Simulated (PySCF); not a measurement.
Gas-phase reaction: 2 SbH3 + C4H6 (butadiene) = 2 Sb + 4 CH3

Computed with PySCF and rigid-rotor harmonic-oscillator thermochemistry at 1 bar. † marks an energy on the PBE0/def2-TZVP geometry and frequencies. MP2 and CCSD(T) freeze the core. Open shells (unrestricted): Sb (multiplicity 4), CH3 (multiplicity 2); the rest are closed-shell singlets. Sb: scalar-relativistic def2 core potential, no spin-orbit coupling. MP2 isn't extrapolated to the basis-set limit; its ΔH°(298 K) is 617.2 kJ in def2-SVP and 682.7 kJ in def2-TZVPP. CCSD(T) isn't extrapolated to the basis-set limit; its ΔH°(298 K) is 625.1 kJ in def2-SVP and 701.8 kJ in def2-TZVPP. The harmonic model lacks anharmonicity and excited electronic states, which grow with temperature; levels with a mode under 35 cm⁻¹ are left out. Internal rotation in C4H6 (butadiene) is treated as a harmonic vibration of one conformer, which makes the entropy rough.

ΔH° and ΔS° at 298 K: BLYP/def2-TZVP† 748 kJ, 397 J/K; CCSD(T)/def2-SVP† 625 kJ, 397 J/K; HF/def2-TZVP† 204 kJ, 397 J/K; MP2/def2-TZVPP† 683 kJ, 397 J/K; PBE/def2-TZVP† 776 kJ, 397 J/K.

### Question
With the heat capacities included, give log10 K (1 bar) at 1000, 1200, 1600, 1800, 2500 K from BLYP/def2-TZVP†, CCSD(T)/def2-SVP†, HF/def2-TZVP†, MP2/def2-TZVPP†, PBE/def2-TZVP†.

### Answer
```json
[
 {"T (K)": "1000", "BLYP/def2-TZVP†": "-18.0", "CCSD(T)/def2-SVP†": "-11.6", "HF/def2-TZVP†": "10.4", "MP2/def2-TZVPP†": "-14.6", "PBE/def2-TZVP†": "-19.4"},
 {"T (K)": "1200", "BLYP/def2-TZVP†": "-11.5", "CCSD(T)/def2-SVP†": "-6.2", "HF/def2-TZVP†": "12.2", "MP2/def2-TZVPP†": "-8.7", "PBE/def2-TZVP†": "-12.7"},
 {"T (K)": "1600", "BLYP/def2-TZVP†": "-3.6", "CCSD(T)/def2-SVP†": "0.4", "HF/def2-TZVP†": "14.2", "MP2/def2-TZVPP†": "-1.4", "PBE/def2-TZVP†": "-4.5"},
 {"T (K)": "1800", "BLYP/def2-TZVP†": "-1.0", "CCSD(T)/def2-SVP†": "2.6", "HF/def2-TZVP†": "14.8", "MP2/def2-TZVPP†": "0.9", "PBE/def2-TZVP†": "-1.8"},
 {"T (K)": "2500", "BLYP/def2-TZVP†": "4.8", "CCSD(T)/def2-SVP†": "7.4", "HF/def2-TZVP†": "16.2", "MP2/def2-TZVPP†": "6.2", "PBE/def2-TZVP†": "4.2"}
]
```
